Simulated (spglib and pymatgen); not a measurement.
Ce2(InSn)3 in Pmmm

```cif
data_Ce2In3Sn3
_chemical_formula_sum 'Ce2 In3 Sn3'
_space_group_name_H-M_alt 'Pmmm'
_space_group_IT_number 47
_space_group_name_Hall '-P 2 2'
_cell_length_a 4.74182
_cell_length_b 4.84327
_cell_length_c 9.17884
_cell_angle_alpha 90.000
_cell_angle_beta 90.000
_cell_angle_gamma 90.000
loop_
_atom_site_label
_atom_site_type_symbol
_atom_site_symmetry_multiplicity
_atom_site_Wyckoff_symbol
_atom_site_fract_x
_atom_site_fract_y
_atom_site_fract_z
_atom_site_occupancy
Ce1 Ce 2 q 0.00000 0.00000 0.24596 1
In1 In 2 t 0.50000 0.50000 0.25238 1
In2 In 1 g 0.00000 0.50000 0.50000 1
Sn1 Sn 1 e 0.00000 0.50000 0.00000 1
Sn2 Sn 1 d 0.50000 0.00000 0.50000 1
Sn3 Sn 1 b 0.50000 0.00000 0.00000 1
```

**Question.** Describe the stacking of atomic layers parallel to (010) and the surface mesh of an ideal cut.

**Answer.** Surface mesh 4.742 Å × 9.179 Å, angle 90.0°, area 43.52 Å². The stacking repeats (up to a lateral shift) every 4.843 Å. Layers (atoms within 0.1 Å grouped), per mesh:

```
layer  height (Å)    atoms  gap to next (Å)
-----  ----------  -------  ---------------
1            0.00   In3 Sn             2.42
2            2.42  Ce2 Sn2             2.42
```

Structure: Materials Project mp-1227310, relaxed with DFT. By spglib and pymatgen, symprec 0.01 Å.
